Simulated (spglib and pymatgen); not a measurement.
Film: Ca3Pt2, R-3, hexagonal axes (No. 148), a = b = 8.7957 Å, c = 16.8779 Å, α = β = 90.00°, γ = 120.00°.

Substrate: ZnO, P6₃mc (No. 186), a = b = 3.2373 Å, c = 5.2221 Å, α = β = 90.00°, γ = 120.00°; face (110).

### Question
How well do low-index faces of Ca3Pt2 match ZnO (110)? Give a small common cell within about 3 % in length and 1 % in angle.

### Answer
One answer among several that fit: lattice matching after Zur and McGill, cells up to 250 Å², about 3 % in length and 1 % in angle, strain as put on the film; geometry alone, chemistry at the interface ignored.

```tsv
film face	film meshes	substrate meshes	area (Å²)	side 1 (Å)	side 2 (Å)	angle (°)	strain 1 (%)	strain 2 (%)
(001)	none	–	–	–	–	–	–	–
(100)	none	–	–	–	–	–	–	–
(110)	none	–	–	–	–	–	–	–
(012)	3	7	205.0	11.85	17.61	79.0	+2.1	+0.5
```

ZnO: The structure is the DFT-relaxed one (GGA, GGA+U or r2SCAN) of Materials Project entry mp-2133.

Coordinates from mp-984698 of the Materials Project (computed, not measured). Worked out with spglib and pymatgen to 0.01 Å.
